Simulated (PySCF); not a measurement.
Gas-phase reaction: Ga(CH₃)₃ + C₃H₄ (cyclic) = GaH(CH₃)₂ + 2 C₂H₃ (vinyl)

Method: PySCF energies plus ideal-gas RRHO corrections (1 bar). † marks an energy on the PBE0/def2-TZVP geometry and frequencies. Open shells (unrestricted): C₂H₃ (vinyl) (multiplicity 2); the rest are closed-shell singlets. Ga: all electrons, no relativistic terms. GaH(CH₃)₂: computed as isolated molecules; such fragments, hydroxides, amides, oligomers or adducts are transient or little studied in the gas.

PBE0/def2-SVP† gives ΔH°(298 K) = 376 kJ.

Question: What do LDA/def2-TZVP†, M06-2X/def2-TZVP†, PBE/def2-TZVP† give?

Answer: LDA/def2-TZVP†: 440 kJ; M06-2X/def2-TZVP†: 382 kJ; PBE/def2-TZVP†: 360 kJ. For scale, ΔH°(298 K) is 376 kJ at this level, 371 kJ at ωB97M-V/def2-TZVP†, and runs from 310 to 440 kJ over the 13 levels computed.
